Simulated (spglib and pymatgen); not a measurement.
Na2PHO4: one structure

Space group P2₁/c (No. 14); a = 5.5068 Å, b = 6.9273 Å, c = 11.0807 Å, α = γ = 90.00°, β = 116.32°

```tsv
atom	site	symmetry	x	y	z
Na	2a	-1	0.0000	0.0000	0.0000
Na	2c	-1	0.0000	0.0000	0.5000
Na	4e	1	0.3919	0.2357	0.3884
H	4e	1	0.0371	0.5092	0.2587
P	4e	1	0.6654	0.2539	0.1915
O	4e	1	0.3598	0.2459	0.1050
O	4e	1	0.2369	0.7539	0.1555
O	4e	1	0.7906	0.4241	0.1454
O	4e	1	0.7893	0.0576	0.1584
```

Primitive lattice vectors (Å):
```
 5.5068   0.0000   0.0000
 0.0000   6.9273   0.0000
-4.9137   0.0000   9.9317
```

**Question.** Compute the reciprocal basis b1, b2, b3 (a_i·b_j = 2π δ_ij).

**Answer.** rows in 1/Å:
```
1.1410  0.0000  0.5645
0.0000  0.9070  0.0000
0.0000  0.0000  0.6326
```

Zone volume 0.6547 Å⁻³.

**Question.** Reduce the Γ-centred 10×8×6 Monkhorst–Pack mesh by symmetry and time reversal: how many points are left?

**Answer.** 160 of 480.

Coordinates from mp-703305 of the Materials Project (computed, not measured). (spglib and pymatgen; tolerance 0.01 Å.)
